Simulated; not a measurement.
Potential energy curve for C6H15O4V, SMILES C([O][V](=[O])([O]CC)[O]CC)C. The V1–O19 bond (V1 also carries O, O, O; O19 carries C) is stretched with both fragments frozen at the PBE0/def2-SVP optimised geometry.

RKS-B3LYP = restricted B3LYP/def2-SVP; UKS-PBE0 = unrestricted PBE0/def2-SVP; RKS-PBE0 = restricted PBE0/def2-SVP.

Energies are in mEh, each relative to the lowest point of its own curve near equilibrium.

```json
[
 {"R / Å": "1.44", "RKS-B3LYP": "95.0", "UKS-PBE0": "88.1", "RKS-PBE0": "88.1"},
 {"R / Å": "1.55", "RKS-B3LYP": "?", "UKS-PBE0": "29.2", "RKS-PBE0": "29.2"},
 {"R / Å": "1.63", "RKS-B3LYP": "?", "UKS-PBE0": "8.8", "RKS-PBE0": "8.8"},
 {"R / Å": "1.71", "RKS-B3LYP": "1.4", "UKS-PBE0": "0.7", "RKS-PBE0": "0.7"},
 {"R / Å": "1.75", "RKS-B3LYP": "0.0", "UKS-PBE0": "0.0", "RKS-PBE0": "0.0"},
 {"R / Å": "1.80", "RKS-B3LYP": "0.6", "UKS-PBE0": "1.4", "RKS-PBE0": "1.4"},
 {"R / Å": "1.85", "RKS-B3LYP": "3.3", "UKS-PBE0": "4.7", "RKS-PBE0": "4.7"},
 {"R / Å": "1.97", "RKS-B3LYP": "15.1", "UKS-PBE0": "18.0", "RKS-PBE0": "18.0"},
 {"R / Å": "2.11", "RKS-B3LYP": "?", "UKS-PBE0": "38.3", "RKS-PBE0": "38.3"},
 {"R / Å": "2.33", "RKS-B3LYP": "66.2", "UKS-PBE0": "71.9", "RKS-PBE0": "71.9"},
 {"R / Å": "2.54", "RKS-B3LYP": "94.5", "UKS-PBE0": "99.3", "RKS-PBE0": "101.4"},
 {"R / Å": "2.89", "RKS-B3LYP": "132.2", "UKS-PBE0": "123.7", "RKS-PBE0": "140.4"},
 {"R / Å": "3.22", "RKS-B3LYP": "157.2", "UKS-PBE0": "134.6", "RKS-PBE0": "166.5"},
 {"R / Å": "3.62", "RKS-B3LYP": "178.0", "UKS-PBE0": "?", "RKS-PBE0": "188.3"},
 {"R / Å": "4.33", "RKS-B3LYP": "198.8", "UKS-PBE0": "?", "RKS-PBE0": "210.2"},
 {"R / Å": "5.03", "RKS-B3LYP": "208.1", "UKS-PBE0": "?", "RKS-PBE0": "220.2"}
]
```

Problem. What belongs in the gaps?

Solution. 
- 1.55, RKS-B3LYP: 33.3
- 1.63, RKS-B3LYP: 11.0
- 2.11, RKS-B3LYP: 34.0
- 3.62, UKS-PBE0: 140.7
- 4.33, UKS-PBE0: 144.4
- 5.03, UKS-PBE0: 145.6

The restricted form behind RKS-B3LYP, RKS-PBE0 keeps the bonding electrons paired and can't separate into open-shell fragments. The unrestricted determinant behind UKS-PBE0 is spin-contaminated at 2.54 to 5.03 Å (<S²> up to 1.0, against 0.00 for a pure singlet).
